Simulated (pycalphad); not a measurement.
## Effect of Cu content in Al-Li-Cu-Mg

CALPHAD calculation (pycalphad, COST 507 light-alloy database (1999)), 1 atm. The data set is of 1999 and partly superseded. Not assessed as a whole: an extrapolation from subsystems, which can miss ternary compounds. Phase fractions are per mole of atoms.

```
alloy                           liquidus (°C)  first solid  solidus (°C)                       phases at 267 °C
------------------------------  -------------  -----------  ------------  -------------------------------------
Al-0.38Li-0.12Cu-1.93Mg (at.%)            651          fcc           624            fcc 1.00, SPHASE under 0.01
Al-0.38Li-0.24Cu-1.93Mg (at.%)            ___          fcc           ___                                    ___
Al-0.38Li-0.48Cu-1.93Mg (at.%)            649          fcc           601                  fcc 0.98, SPHASE 0.02
Al-0.38Li-0.72Cu-1.93Mg (at.%)            647          fcc           587                  fcc 0.97, SPHASE 0.03
Al-0.38Li-1.92Cu-1.93Mg (at.%)            640          fcc           534  fcc 0.93, SPHASE 0.06, ALCULI_TB 0.01
```

Problem. Complete the blanks.

Solution. 
- Al-0.38Li-0.24Cu-1.93Mg (at.%), liquidus (°C): 650
- Al-0.38Li-0.24Cu-1.93Mg (at.%), solidus (°C): 616
- Al-0.38Li-0.24Cu-1.93Mg (at.%), phases at 267 °C: fcc 0.99, SPHASE 0.01

Database names, with the compositions (at.%) that they take in these runs: SPHASE: Al 50 Cu 25 Mg 25; ALCULI_TB: Al 60 Cu 32 Li 8.
